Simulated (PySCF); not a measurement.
Heteroatom series: thiophene-heterole dimer. Gas-phase values, no solvent. One relaxed conformer stands for each flexible species; it need not be the lowest. Strings in code marks are SMILES.

The S1–T1 gap (TDA) from two functionals at the same geometries (PBE0-D3(BJ)/def2-SVP), both in PySCF: PBE-D3(BJ)/def2-TZVP and ωB97X-D3(BJ)/def2-TZVP. Excitations are Tamm–Dancoff values on a coarser integration grid. The basis has no diffuse functions, so Rydberg states are missing or too high.

```tsv
species	PBE-D3(BJ)/def2-TZVP (eV)	ωB97X-D3(BJ)/def2-TZVP (eV)
E = C (`C1=CCC(c2cccs2)=C1` (C–C–C–S torsion 0°))	1.60	1.79
E = [GeH2] (`C1=[CH][GeH2][C](c2cccs2)=C1` (Ge–C–C–S torsion 180°))	1.50	1.72
E = [BH] (`B1C=CC=C1c1cccs1` (C–C–C–S torsion 0°))	0.94	1.10
E = [AlH] (`C1=[CH][AlH][C](c2cccs2)=C1` (Al–C–C–S torsion 180°))	0.91	1.24
E = [GaH] (`c1csc(c1)[C]1=CC=[CH][GaH]1` (Ga–C–C–S torsion 180°))	0.83	1.17
E = [Si](F)(F) (`C1=CC=C(c2sccc2)[Si]1(F)F` (Si–C–C–S torsion 180°))	1.42	1.66
```

Over these rows, drawn at random from the members with no instability flagged (it was tested for open shells, ions and some series alone), PBE minus ωB97X-D3(BJ): mean -0.24 eV, from -0.34 eV to -0.16 eV.
